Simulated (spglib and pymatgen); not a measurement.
Space group Pnma (No. 62); a = 5.6197 Å, b = 7.7033 Å, c = 5.3732 Å, α = β = γ = 90.00°

```json
[
 {"atom": "Gd", "site": "4c", "symmetry": ".m.", "x": "0.0631", "y": "0.2500", "z": "0.9831"},
 {"atom": "Ga", "site": "4b", "symmetry": "-1", "x": "0.0000", "y": "0.0000", "z": "0.5000"},
 {"atom": "O", "site": "8d", "symmetry": "1", "x": "0.1990", "y": "0.5529", "z": "0.1987"},
 {"atom": "O", "site": "4c", "symmetry": ".m.", "x": "0.4677", "y": "0.2500", "z": "0.1020"}
]
```

In the conventional cell, repeated periodically, the O atom at (0.4677, 0.2500, 0.1020) of the first cell is removed; no atom relaxes.

Give the symmetry of the changed crystal and its independent sites.

Monoclinic, point group m (order 2, from 8), Pearson symbol mP19. Geometry alone; nothing is said of energy. Sites in one of the equivalent settings:

Space group Pm (No. 6); a = 5.3732 Å, b = 7.7033 Å, c = 5.6197 Å, α = β = γ = 90.00°

| atom | site | symmetry | x | y | z |
|---|---|---|---|---|---|
| Gd | 1a | m | 0.0169 | 0.0000 | 0.9369 |
| Gd | 1b | m | 0.9831 | 0.5000 | 0.0631 |
| Gd | 1b | m | 0.5169 | 0.5000 | 0.5631 |
| Gd | 1a | m | 0.4831 | 0.0000 | 0.4369 |
| Ga | 2c | 1 | 0.0000 | 0.2500 | 0.5000 |
| Ga | 2c | 1 | 0.5000 | 0.2500 | 0.0000 |
| O | 2c | 1 | 0.6987 | 0.3029 | 0.3010 |
| O | 2c | 1 | 0.3013 | 0.1971 | 0.6990 |
| O | 2c | 1 | 0.1987 | 0.1971 | 0.1990 |
| O | 2c | 1 | 0.8013 | 0.3029 | 0.8010 |
| O | 1a | m | 0.8980 | 0.0000 | 0.5323 |
| O | 1a | m | 0.6020 | 0.0000 | 0.0323 |
| O | 1b | m | 0.3980 | 0.5000 | 0.9677 |

Coordinates from mp-18656 of the Materials Project (computed, not measured). (spglib and pymatgen; tolerance 0.01 Å.)
